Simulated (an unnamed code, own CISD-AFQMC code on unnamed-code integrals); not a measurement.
C2HNO, SMILES `[C-]#[N+][C]O` (lower singlet) (charge 0, multiplicity 1). This singlet lies 1.18 eV below the relaxed triplet at the level B3LYP/cc-pVTZ // PBE0-D3(BJ)/def2-TZVP (unnamed code).

Cartesian coordinates (Å):
SMILES: [N+]([C]O)#[C-]
```xyz
5

C      1.9676     0.1771    -0.1252
N      0.8312    -0.1267    -0.0305
C     -0.3736    -0.7217     0.2505
O     -1.3513    -0.0606    -0.2833
H     -1.0738     0.7320    -0.7846
```
Charge 0, spin multiplicity 1.

Frozen-core correlation energies in cc-pVDZ at a geometry from PBE0-D3(BJ)/def2-TZVP, on an HF energy of -205.52834 Ha (<S^2> = 0.00, restricted and unstable towards unrestricted orbitals). Wave-function levels are from the unnamed code, the walk from an own CISD-AFQMC code on the unnamed code integrals (time step 0.005/Ha, trial state from CCSD amplitudes, largest double 0.05).

```tsv
level	correlation energy (mHa)
MP2	-556.3
CCSD	-581.0
CCSD(T)	-604.1
```

Task: What correlation energy does phaseless AFQMC give, and where does it lie among these levels?

Result: -607.1 ± 0.4 mHa (one standard error). AFQMC minus each level: MP2 -50.8 mHa, CCSD -26.1 mHa, CCSD(T) -3.0 mHa.
